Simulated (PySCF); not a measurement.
Gas-phase reaction: 4 CH2CHF + 3 H2 = 2 CHF2 + 2 C3H8

Computed with PySCF and rigid-rotor harmonic-oscillator thermochemistry at 1 bar. † marks an energy on the PBE0/def2-TZVP geometry and frequencies; other levels use their own. MP2 and CCSD(T) freeze the core. Open shells (unrestricted): CHF2 (multiplicity 2); the rest are closed-shell singlets. B3LYP is the form with VWN-RPA correlation. CHF2: computed as isolated molecules; such fragments, hydroxides, amides, oligomers or adducts are transient or little studied in the gas. MP2 isn't extrapolated to the basis-set limit; its ΔH°(298 K) is -205.7 kJ in def2-SVP and -155.1 kJ in def2-TZVPP. CCSD(T) isn't extrapolated to the basis-set limit; its ΔH°(298 K) is -183.5 kJ in def2-SVP and -140.9 kJ in def2-TZVPP. The harmonic model lacks anharmonicity and excited electronic states, which grow with temperature; levels with a mode under 35 cm⁻¹ are left out. Internal rotation in C3H8 is treated as a harmonic vibration of one conformer, which makes the entropy rough.

```json
[
 {"level": "B3LYP/def2-TZVP†", "ΔE electronic, kJ": "-194", "ΔH°(298 K), kJ": "-114", "ΔS°(298 K), J/K": "-351", "ΔG°(600 K), kJ": "104"},
 {"level": "BLYP/def2-TZVP†", "ΔE electronic, kJ": "-136", "ΔH°(298 K), kJ": "-56", "ΔS°(298 K), J/K": "-351", "ΔG°(600 K), kJ": "161"},
 {"level": "CCSD(T)/def2-SVP†", "ΔE electronic, kJ": "-264", "ΔH°(298 K), kJ": "-183", "ΔS°(298 K), J/K": "-351", "ΔG°(600 K), kJ": "34"},
 {"level": "M06-2X/def2-TZVP†", "ΔE electronic, kJ": "-221", "ΔH°(298 K), kJ": "-141", "ΔS°(298 K), J/K": "-351", "ΔG°(600 K), kJ": "77"},
 {"level": "MP2/def2-TZVPP†", "ΔE electronic, kJ": "-235", "ΔH°(298 K), kJ": "-155", "ΔS°(298 K), J/K": "-351", "ΔG°(600 K), kJ": "62"},
 {"level": "PBE0/def2-QZVP†", "ΔE electronic, kJ": "-278", "ΔH°(298 K), kJ": "-198", "ΔS°(298 K), J/K": "-351", "ΔG°(600 K), kJ": "19"},
 {"level": "PBE0/def2-TZVP", "ΔE electronic, kJ": "-280", "ΔH°(298 K), kJ": "-200", "ΔS°(298 K), J/K": "-351", "ΔG°(600 K), kJ": "17"},
 {"level": "r2SCAN/def2-TZVP†", "ΔE electronic, kJ": "-259", "ΔH°(298 K), kJ": "-179", "ΔS°(298 K), J/K": "-351", "ΔG°(600 K), kJ": "38"},
 {"level": "LDA/def2-TZVP†", "ΔE electronic, kJ": "-290", "ΔH°(298 K), kJ": "-210", "ΔS°(298 K), J/K": "-351", "ΔG°(600 K), kJ": "8"},
 {"level": "ωB97M-V/def2-TZVP†", "ΔE electronic, kJ": "-221", "ΔH°(298 K), kJ": "-141", "ΔS°(298 K), J/K": "-351", "ΔG°(600 K), kJ": "76"}
]
```
ΔH° is lowest at LDA/def2-TZVP† and highest at BLYP/def2-TZVP†. No reference value is set beside these.
